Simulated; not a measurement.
Subject: the energy of the reaction as written. Reaction: cell B → cell A + 1/2 O2 (gas). A negative value means that the right-hand side lies lower.

Cell A: a periodic stack of composition Ti36Ga34O50, 4.95 g/cm³, lattice held at the given values, so it may be under stress; metallic (partly filled levels) with PBE; spin state with PBE: run without spin, k-point mesh 3×3×1.
```
Ga17Ti18O25
1.0
    8.80719     0.00000     0.00000
    4.40360     7.62725     0.00000
    0.00000     0.00000    24.46129
Ti Ga O
36 34 50
Direct
  0.49706   0.66705   0.00438
  0.41988   0.86919   0.09955
  0.50780   0.64454   0.19635
  0.40122   0.87815   0.28071
  0.51336   0.32504   0.01518
  0.38129   0.57548   0.10126
  0.49483   0.32759   0.19172
  0.44177   0.51400   0.29329
  0.50920   0.98797   0.98090
  0.38450   0.20244   0.10002
  0.50395   0.00353   0.19454
  0.43233   0.18644   0.29744
  0.17504   0.66276   0.00891
  0.04784   0.86561   0.10120
  0.17841   0.64881   0.20893
  0.05413   0.88624   0.29468
  0.16880   0.32685   0.00875
  0.09044   0.53126   0.10776
  0.17252   0.31790   0.21066
  0.02144   0.56887   0.32757
  0.17802   0.99406   0.01641
  0.06165   0.23257   0.10611
  0.16658   0.98584   0.19506
  0.06570   0.19485   0.30207
  0.83810   0.65268   0.01785
  0.70979   0.90892   0.09764
  0.83595   0.65716   0.18533
  0.73614   0.86010   0.27745
  0.84335   0.32335   0.01324
  0.71089   0.53380   0.10180
  0.86740   0.30822   0.19846
  0.74213   0.53274   0.27987
  0.83646   0.99782   0.00719
  0.75336   0.19553   0.10509
  0.86165   0.95862   0.19384
  0.73513   0.19186   0.27706
  0.60797   0.50941   0.58895
  0.50346   0.49145   0.47980
  0.66400   0.07191   0.87925
  0.62340   0.44095   0.91290
  0.93341   0.13631   0.46537
  0.75629   0.04169   0.74338
  0.90441   0.84328   0.55492
  0.78187   0.99500   0.36755
  0.41621   0.37607   0.80031
  0.97725   0.50466   0.75088
  0.08444   0.07313   0.78138
  0.31393   0.09141   0.86371
  0.33187   0.88300   0.64741
  0.42876   0.68117   0.84419
  0.73368   0.36056   0.36704
  0.92042   0.49501   0.50342
  0.87461   0.29363   0.68857
  0.22396   0.50673   0.57281
  0.09319   0.68694   0.45781
  0.48001   0.10606   0.58328
  0.78061   0.71962   0.64437
  0.40038   0.89249   0.51693
  0.92091   0.17716   0.58950
  0.22614   0.26148   0.43387
  0.95769   0.13972   0.92107
  0.80971   0.53509   0.86658
  0.59591   0.84255   0.76243
  0.31791   0.22321   0.70165
  0.27309   0.86104   0.41205
  0.65655   0.70148   0.36318
  0.24378   0.67430   0.72776
  0.20406   0.48594   0.90936
  0.64191   0.94774   0.44644
  0.99403   0.79446   0.84118
  0.21737   0.94434   0.33840
  0.76493   0.60885   0.78937
  0.51153   0.82706   0.42209
  0.46858   0.41950   0.55073
  0.71395   0.30498   0.63595
  0.49474   0.05012   0.50698
  0.16407   0.42555   0.50397
  0.32868   0.29767   0.62779
  0.07338   0.86401   0.77250
  0.50832   0.20110   0.74492
  0.61935   0.13000   0.96410
  0.32839   0.00211   0.58399
  0.32727   0.62694   0.42832
  0.96973   0.61143   0.87352
  0.60038   0.29473   0.85547
  0.84446   0.74269   0.49060
  0.87729   0.06895   0.53277
  0.85078   0.39958   0.55850
  0.14699   0.72950   0.53032
  0.68306   0.30518   0.44070
  0.98719   0.64002   0.60099
  0.18055   0.33401   0.29618
  0.90274   0.95854   0.90105
  0.12203   0.24566   0.74836
  0.52753   0.97468   0.89770
  0.26137   0.11232   0.96282
  0.20404   0.01265   0.47222
  0.44319   0.56542   0.77401
  0.27041   0.78497   0.96968
  0.84487   0.19291   0.75204
  0.00186   0.92660   0.42118
  0.70774   0.94486   0.60390
  0.19150   0.49510   0.74221
  0.64199   0.74012   0.96856
  0.08911   0.12029   0.85720
  0.41727   0.97074   0.70298
  0.38731   0.90281   0.80816
  0.19120   0.62898   0.29556
  0.89013   0.49408   0.68337
  0.23247   0.65058   0.86155
  0.28575   0.31135   0.84897
  0.55104   0.65175   0.51797
  0.77931   0.83297   0.71266
  0.74463   0.93707   0.81111
  0.26522   0.71662   0.65716
  0.94475   0.44023   0.97360
  0.06099   0.09614   0.65058
  0.58100   0.69648   0.63119
  0.04899   0.57634   0.39881
  0.96531   0.33018   0.44626
```

Cell B: a periodic stack of composition Ti36Ga34O51, 4.96 g/cm³, lattice held at the given values, so it may be under stress; metallic (partly filled levels) with PBE; spin state with PBE: run without spin, k-point mesh 3×3×1.
```xyz
121
Lattice="8.8072 0.0000 0.0000 4.4036 7.6273 0.0000 0.0000 0.0000 24.4613" Properties=species:S:1:pos:R:3 pbc="T T T"
Ti     7.3521     4.3493     0.4050
Ti     7.2926     6.2062     2.5387
Ti     7.3227     4.4109     4.7278
Ti     7.3772     5.9383     7.3683
Ti     5.9445     1.7440     0.1860
Ti     5.6831     3.3395     2.5297
Ti     5.8861     1.7791     4.9719
Ti     5.9400     3.3749     7.3411
Ti     8.8598     6.9026    -0.5781
Ti     4.5549     0.8064     2.3674
Ti     8.7105     6.9757     4.7563
Ti     4.2821     0.8280     7.2180
Ti     4.4869     4.2974     0.1938
Ti     4.5865     5.9052     2.5585
Ti     4.4739     4.4211     4.9970
Ti     4.1290     6.0887     7.2624
Ti     2.9000     1.7633     0.3410
Ti     2.9488     3.6947     2.4786
Ti     3.0337     1.7662     4.5830
Ti     2.6070     3.1947     6.8330
Ti     5.9392     6.8587     0.2033
Ti     1.3202     0.8270     2.6431
Ti     5.8653     7.0220     5.3060
Ti     1.3418     0.8381     8.1640
Ti    10.2236     4.2249     0.0983
Ti    10.0633     5.9066     2.4028
Ti    10.2020     4.2977     4.7056
Ti    10.1669     6.0419     6.7721
Ti     8.8113     1.6878     0.1759
Ti     8.9518     3.3584     2.4688
Ti     8.8275     1.7285     4.9373
Ti     8.6937     3.3065     6.9659
Ti    11.7321     6.8654     0.4128
Ti     7.3012     1.0721     2.5308
Ti    11.7700     6.8577     4.7169
Ti     7.2052     0.8237     7.3129
Ga     7.4639     4.3107    15.3563
Ga     7.1293     4.2514    12.2433
Ga    10.4614     7.7085    20.8410
Ga     7.5764     2.6437    22.3197
Ga     9.4920     1.0159    12.1929
Ga     6.6640     1.6536    17.6720
Ga    12.0598     7.1156    13.7059
Ga    10.5295     4.6051     8.8792
Ga     5.0475     2.7880    19.9407
Ga    11.5374     6.4993    17.6035
Ga     1.0250     0.6595    18.8653
Ga     2.9578     0.0583    20.9297
Ga     6.2995     7.1792    14.8480
Ga     6.2738     5.2737    21.0732
Ga     8.5882     3.3307     9.7918
Ga    10.2653     4.3693    13.3121
Ga     9.1160     3.3538    18.2478
Ga     4.6543     4.3741    14.6581
Ga     4.1521     5.2612    11.4704
Ga     3.6716     1.8213    13.4600
Ga     9.4926     6.9698    15.3601
Ga     8.6579     7.0426    11.9839
Ga     8.9366     1.9485    15.3167
Ga     2.6306     2.5862    10.6743
Ga     0.0227     0.2434    22.2795
Ga     8.8765     4.5745    21.2172
Ga     8.7767     6.6498    18.2020
Ga     3.2619     1.9041    16.8692
Ga     6.9417     6.7623    10.0781
Ga     9.6970     6.8365     9.0927
Ga     5.1900     5.0433    17.9767
Ga     3.3840     3.0157    22.3998
Ga     5.8153     1.7473    10.5455
Ga     3.0869     5.1040    20.4044
O      7.3647     4.2129     8.3747
O      9.0489     4.8880    19.2746
O     10.1931     7.5346    10.7922
O      6.3380     3.8067    13.8537
O      7.9184     2.9663    16.6712
O      4.2326     2.0971    11.5366
O      3.5067     4.3236    13.0081
O      3.6702     2.7851    15.1339
O      4.6687     6.8682    17.8810
O      4.9441     2.3855    18.0707
O      6.1449     0.1048    23.5938
O      2.2373     0.4970    13.2107
O      5.9812     5.2439    11.1371
O     10.7298     4.2038    21.5197
O      6.2972     1.8926    21.0598
O     12.7388     7.0790    11.9053
O      8.2305     1.2516    13.7302
O      9.2214     3.6781    14.6861
O      5.7241     1.8770     8.6161
O      4.6954     6.2775    14.5941
O      7.3349     2.6932    11.1208
O     10.7158     6.0087    14.2291
O      2.9981     1.8785     8.2115
O     12.0272     6.8015    21.1616
O      1.8980     2.3046    18.1614
O      8.9877     6.7690    21.5570
O      2.8334     0.1903    23.5257
O      1.5484     0.9928    10.3048
O      6.1989     4.3233    19.3318
O      5.9303     5.1545    23.7629
O      8.1827     1.7943    18.8684
O      8.4694     1.7813     8.4504
O      4.8827     0.3995    13.6069
O      3.3060     4.8609    18.5650
O      8.7598     5.0358    23.6248
O      9.9560     0.6392    20.7967
O      4.0701     0.2564    16.6933
O      2.8365    -0.3529    19.0618
O      4.2884     4.2042     7.0805
O      9.8891     5.7154    16.8993
O      4.5619     4.2345    21.2401
O      3.6340     1.8367    20.9048
O      8.7978     5.1237    12.2756
O     11.3222     7.9754    16.3225
O     10.3971     7.4882    18.9367
O      5.7167     4.5341    16.2877
O     10.2334     2.5169    23.6706
O     10.3983     1.0305    15.9116
O      7.7597     6.0795    14.9585
O     12.0170     4.3135    10.1344
O     10.2764     2.7933    12.1656
```

Reference: an isolated O2 molecule (triplet) in a box of 11 × 11 × 13 Å.

Plane-wave PAW calculations with the program, its default PAW set, cutoff 420 eV, 500 eV for r2SCAN. The structures are at rest with PBE, within the held lattices; other levels are single points on them. Neutral cells; Fermi-Dirac smearing of at most 0.05 eV in the solids, energies taken to zero width. The lattices are those relaxed with PBE or held as stated, so at other levels the solids can be strained, which adds to the spread. Larger cells are relaxed on a coarser mesh till forces fall under 0.03 eV/Å, which some starts already meet. A dispersion term (D3(BJ), or D4 for r2SCAN) was computed beside these levels and is taken off wherever the name lacks it. The PAW files were made for PBE and serve at the other functionals too. Space groups of crystals are read within 0.01 Å. Static lattices, no vibrational contributions. The structures are the rest points that the relaxations reached, not proven lowest. Values are for these cell sizes.

Question: What value does r2SCAN give?

Answer: 5.22 eV, for cell B → cell A + 1/2 O2 (gas).

Question: List the value at the remaining levels and say how far they part.

Answer: 
```csv
Functional,value (eV),less r2SCAN
PBE,4.76,-0.46
```

The levels shown span 0.46 eV, from PBE (4.76) to r2SCAN (5.22).
